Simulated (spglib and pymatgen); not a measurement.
```cif
data_Ho3K3O6
_chemical_formula_sum 'K3 Ho3 O6'
_space_group_name_H-M_alt 'R-3m :H'
_space_group_IT_number 166
_space_group_name_Hall '-R 3 2"'
_cell_length_a 3.43121
_cell_length_b 3.43121
_cell_length_c 18.57186
_cell_angle_alpha 90.000
_cell_angle_beta 90.000
_cell_angle_gamma 120.000
loop_
_atom_site_label
_atom_site_type_symbol
_atom_site_symmetry_multiplicity
_atom_site_Wyckoff_symbol
_atom_site_fract_x
_atom_site_fract_y
_atom_site_fract_z
_atom_site_occupancy
K1 K 3 a 0.00000 0.00000 0.00000 1
Ho1 Ho 3 b 0.00000 0.00000 0.50000 1
O1 O 6 c 0.00000 0.00000 0.22841 1
```

Task: Decompose the zone-centre vibrations into irreducible representations and say which are IR or Raman active.

Result: Point group -3m, 4 atoms in the primitive cell, 12 modes. Γ = A1g + Eg + 3A2u + 3Eu. Acoustic: A2u + Eu. IR active: 2A2u + 2Eu. Raman active: A1g + Eg. Silent: none. (Labels as in phonopy's character tables, standard setting.)

Coordinates from mp-754883 of the Materials Project (computed, not measured). By spglib and pymatgen, symprec 0.01 Å.
